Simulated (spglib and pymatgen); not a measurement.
Space group Pnma (No. 62); a = 16.859 Å, b = 6.646 Å, c = 6.541 Å, α = β = γ = 90.00°

| atom | site | symmetry | x | y | z |
|---|---|---|---|---|---|
| K | 4c | .m. | 0.2117 | 0.2500 | 0.4815 |
| Eu | 4c | .m. | 0.4780 | 0.2500 | 0.2920 |
| P | 4c | .m. | 0.0981 | 0.7500 | 0.2791 |
| S | 4c | .m. | 0.3323 | 0.2500 | 0.0347 |
| S | 8d | 1 | 0.1214 | 0.5017 | 0.1004 |
| S | 4c | .m. | 0.0220 | 0.2500 | 0.6558 |

Task: Which reflections appear in the electron diffraction pattern down [001]?

Result: one of each Friedel pair, out to 0.47 1/Å (kinematic intensities, thin crystal, no double diffraction; above 0.5 % of the strongest):

```
hkl     g (1/Å)  d (Å)  I (%)
------  -------  -----  -----
200       0.119  8.429     46
210       0.192  5.219     21
2 -1 0    0.192  5.219     21
410       0.281  3.559     10
4 -1 0    0.281  3.559     10
020       0.301  3.323     99
220       0.323  3.091     17
2 -2 0    0.323  3.091     17
600       0.356  2.810     16
420       0.383  2.609     63
4 -2 0    0.383  2.609     63
610       0.386  2.588    1.3
6 -1 0    0.386  2.588    1.3
620       0.466  2.146     17
6 -2 0    0.466  2.146     17
```

Coordinates from mp-628735 of the Materials Project (computed, not measured). Analysis: spglib and pymatgen, 0.01 Å.
